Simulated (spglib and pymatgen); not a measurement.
# Li2FeF6 structure problem

```yaml
crystal:
  lattice:
    - [2.49445, -4.34823, 0.00000]
    - [2.49445, 4.34823, 0.00000]
    - [-0.24496, 0.00000, 4.47890]
  atoms:
    - { symbol: Li, position: [0.68239, 0.31761, 0.50000] }
    - { symbol: Li, position: [0.31761, 0.68239, 0.50000] }
    - { symbol: Fe, position: [0.00000, 0.00000, 0.00000] }
    - { symbol: F, position: [0.99122, 0.68050, 0.74740] }
    - { symbol: F, position: [0.00878, 0.31950, 0.25260] }
    - { symbol: F, position: [0.31950, 0.00878, 0.25260] }
    - { symbol: F, position: [0.68050, 0.99122, 0.74740] }
    - { symbol: F, position: [0.70781, 0.70781, 0.22191] }
    - { symbol: F, position: [0.29219, 0.29219, 0.77809] }
```

Convert this structure to an XYZ file.


```xyz
9
Lattice="2.4945 -4.3482 0.0000 2.4945 4.3482 0.0000 -0.2450 0.0000 4.4789" Properties=species:S:1:pos:R:3 pbc="T T T"
Li     2.3720    -1.5861     2.2394
Li     2.3720     1.5861     2.2394
Fe     0.0000     0.0000     0.0000
F      3.9869    -1.3511     3.3475
F      0.7570     1.3511     1.1314
F      0.7570    -1.3511     1.1314
F      3.9869     1.3511     3.3475
F      3.4768     0.0000     0.9939
F      1.2671     0.0000     3.4850
```

Structure: Materials Project mp-777463, relaxed with DFT. Worked out with spglib and pymatgen to 0.01 Å.
